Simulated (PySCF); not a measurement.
Gas-phase reaction: 2 B2H6 + 2 B + 3 N2 = 2 borazine

Method: PySCF energies plus ideal-gas RRHO corrections (1 bar). † marks an energy on the PBE0/def2-TZVP geometry and frequencies; other levels use their own. CCSD(T) freezes the core. 6-31G* has spherical d functions here. Open shells (unrestricted): B (multiplicity 2); the rest are closed-shell singlets. Spin-orbit splitting is ignored; it lowers the true energy and changes the entropy of B. B3LYP is the form with VWN-RPA correlation. CCSD(T) isn't extrapolated to the basis-set limit.

M06-2X/def2-TZVP† gives ΔH°(298 K) = -2299 kJ.

What do LDA/def2-TZVP†, B3LYP/6-31G*, CCSD(T)/def2-SVP† give?

LDA/def2-TZVP†: -2670 kJ; B3LYP/6-31G*: -2248 kJ; CCSD(T)/def2-SVP†: -2165 kJ. For scale, ΔH°(298 K) is -2299 kJ at this level, -2264 kJ at ωB97M-V/def2-TZVP†, and runs from -3162 to -1994 kJ over the 18 levels computed.
